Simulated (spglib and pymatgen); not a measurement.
Tm₂Pd₂Pb: tetragonal, a = 7.7652 Å, b = 7.7652 Å, c = 3.5723 Å, α = 90.00°, β = 90.00°, γ = 90.00°.

### Question
Compute d for (-2 1 1) and (-1 3 -2) and their interplanar angle.

### Answer
d(-2 1 1) = 2.490 Å, d(-1 3 -2) = 1.444 Å, angle between normals 105.4°; both lie in the zone [-1 -1 -1].

### Question
Compute d for (103) and (1 -2 2) and their interplanar angle.

### Answer
d(103) = 1.177 Å, d(1 -2 2) = 1.588 Å, angle between normals 24.5°; both lie in the zone [6 1 -2].

### Question
Give the spacings of the planes (-1 1 0) and (012) and the angle between them.

### Answer
d(-1 1 0) = 5.491 Å, d(012) = 1.741 Å, angle between normals 80.9°; both lie in the zone [2 2 -1].

Structure: Materials Project mp-581968, relaxed with DFT. (spglib and pymatgen; tolerance 0.01 Å.)
